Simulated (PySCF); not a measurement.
Isomers of C2H2O2. All species are isolated molecules in the gas phase. One relaxed conformer stands for each flexible species; it need not be the lowest. Strings in code marks are SMILES.

Quantity: vertical ionisation energy (energy after one electron is removed minus that of the parent at the parent's geometry), in eV.

Level 1: B3LYP-D3(BJ)/def2-TZVP (PySCF)
Level 2: PBE-D3(BJ)/def2-TZVP // B3LYP-D3(BJ)/def2-TZVP (PySCF)
Level 3: minus the HOMO energy of HF/6-31G* // B3LYP-D3(BJ)/def2-TZVP (PySCF)
Level 4: minus the HOMO energy of PBE-D3(BJ)/def2-TZVP // B3LYP-D3(BJ)/def2-TZVP (PySCF)

```csv
species,level 1,level 2,level 3,level 4
`O=C1CO1`,10.99,10.75,12.10,6.75
`O=C=CO`,9.32,9.15,9.51,5.44
```
